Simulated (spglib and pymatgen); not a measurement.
A powder of FeCu2SiSe4 is tetragonal.

Simulated powder pattern, Co Kα, λ = 1.79026 Å (kinematic, ideal powder, no thermal factors, no anomalous dispersion; the 18 strongest lines at most, above 1 %, up to 2θ = 90°):

| 2θ (°) | I/Imax (%) |
|---|---|
| 18.67 | 1.0 |
| 26.19 | 1.3 |
| 32.36 | 100 |
| 37.38 | 1.8 |
| 42.09 | 1.0 |
| 43.10 | 1.3 |
| 53.89 | 23 |
| 54.25 | 45 |
| 64.28 | 27 |
| 64.92 | 13 |
| 79.71 | 7.2 |
| 80.89 | 3.6 |
| 88.66 | 5.9 |
| 89.24 | 12 |

**Question.** What lattice and cell parameters give these lines?

**Answer.** Centring I, a = b = 5.5870 Å, c = 11.0393 Å, α = β = γ = 90.00°. Lines: 18.67° (002), 26.19° (110), 32.36° (112), 37.38° (200), 42.09° (202), 43.10° (211), 53.89° (220), 54.25° (204), 64.28° (312), 64.92° (116), 79.71° (400), 80.89° (008), 88.66° (332), 89.24° (316). The structure behind the pattern has space group I-42m (No. 121); the lines alone need not fix it.

Structure: Materials Project mp-1025510, relaxed with DFT. (spglib and pymatgen; tolerance 0.01 Å.)
